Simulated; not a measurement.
System: AlH₂ (charge +1, singlet). 
Geometry from a B3LYP-D3(BJ)/def2-TZVP optimisation:
```xyz
3

Al     0.0000     0.0000     0.0000
H      0.0000     0.0000     1.5491
H      0.0000     0.0000    -1.5491
```
Charge +1, spin multiplicity 1.

Basis-set convergence of Hartree-Fock and CCSD correlation energies (hartree) with the program. Valence correlation only, unless marked. No spin-orbit coupling. Non-relativistic.

| basis | functions | E(HF) | E(corr, CCSD) |
|---|---|---|---|
| cc-pV(D+d)Z | 33 | -242.78177 | -0.06791 |
| cc-pV(T+d)Z | 67 | -242.78986 | -0.07778 |
| cc-pV(Q+d)Z | 124 | -242.79188 | -0.08064 |
| cc-pV(5+d)Z | 210 | -242.79243 | -0.08139 |

Extrapolating the two largest sets (X = 4 and 5) as X^-3: E(corr) = (125·(-0.08139) - 64·(-0.08064))/61 = -0.0822 Eh, an estimate of the basis-set limit. The largest set recovers 99.0 % of it, the smallest 82.6 %.
